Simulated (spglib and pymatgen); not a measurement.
```cif
data_Mo2O12Sr4Ti2
_chemical_formula_sum 'Sr4 Ti2 Mo2 O12'
_space_group_name_H-M_alt 'I4/m'
_space_group_IT_number 87
_space_group_name_Hall '-I 4'
_cell_length_a 5.67414
_cell_length_b 5.67414
_cell_length_c 7.97362
_cell_angle_alpha 90.000
_cell_angle_beta 90.000
_cell_angle_gamma 90.000
loop_
_atom_site_label
_atom_site_type_symbol
_atom_site_symmetry_multiplicity
_atom_site_Wyckoff_symbol
_atom_site_fract_x
_atom_site_fract_y
_atom_site_fract_z
_atom_site_occupancy
Sr1 Sr 4 d 0.00000 0.50000 0.25000 1
Ti1 Ti 2 b 0.00000 0.00000 0.50000 1
Mo1 Mo 2 a 0.00000 0.00000 0.00000 1
O1 O 8 h 0.27923 0.23568 0.00000 1
O2 O 4 e 0.00000 0.00000 0.25259 1
```

**Question.** List the strongest reflections for Cu Kα1 radiation (λ = 1.54056 Å).

**Answer.** Simulated powder pattern, Cu Kα1, λ = 1.54056 Å (kinematic, ideal powder, no thermal factors, no anomalous dispersion; the 30 strongest lines at most, above 1 %, up to 2θ = 90°):

| 2θ (°) | d (Å) | I/Imax (%) | hkl |
|---|---|---|---|
| 19.18 | 4.623 | 8.7 | (101) |
| 31.51 | 2.837 | 52 | (200) |
| 31.61 | 2.828 | 100 | (112) |
| 37.15 | 2.418 | 4.9 | (211)+(121) |
| 37.33 | 2.407 | 1.9 | (103) |
| 38.93 | 2.312 | 11 | (202) |
| 45.16 | 2.006 | 37 | (220) |
| 45.46 | 1.993 | 19 | (004) |
| 49.49 | 1.840 | 1.2 | (301) |
| 49.63 | 1.835 | 2.3 | (213)+(123) |
| 56.17 | 1.636 | 40 | (132)+(312) |
| 56.36 | 1.631 | 20 | (204) |
| 65.78 | 1.419 | 11 | (400) |
| 66.01 | 1.414 | 21 | (224) |
| 74.76 | 1.269 | 8.9 | (420)+(240) |
| 74.82 | 1.268 | 8.0 | (332) |
| 75.26 | 1.262 | 8.2 | (116) |
| 79.15 | 1.209 | 1.6 | (242)+(422) |
| 83.59 | 1.156 | 10 | (404) |

Coordinates from mp-1078580 of the Materials Project (computed, not measured). By spglib and pymatgen, symprec 0.01 Å.
